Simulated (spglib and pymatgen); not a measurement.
**La$_{3}$NiBr$_{3}$ structure problem**

La3NiBr3: tetragonal, a = 12.5021 Å, b = 12.5021 Å, c = 11.4912 Å, α = 90.00°, β = 90.00°, γ = 90.00°.

Q: Give the spacings of the planes (1 -1 3) and (-2 2 3) and the angle between them.

A: d(1 -1 3) = 3.515 Å, d(-2 2 3) = 2.895 Å, angle between normals 64.3°; both lie in the zone [-1 -1 0].

Q: Give the spacings of the planes (2 0 -1) and (-2 1 1) and the angle between them.

A: d(2 0 -1) = 5.491 Å, d(-2 1 1) = 5.028 Å, angle between normals 156.3°; both lie in the zone [102].

Q: Compute d for (230) and (0 3 -2) and their interplanar angle.

A: d(230) = 3.467 Å, d(0 3 -2) = 3.373 Å, angle between normals 47.7°; both lie in the zone [-3 2 3].

The structure is the DFT-relaxed one (GGA, GGA+U or r2SCAN) of Materials Project entry mp-866714. (spglib and pymatgen; tolerance 0.01 Å.)
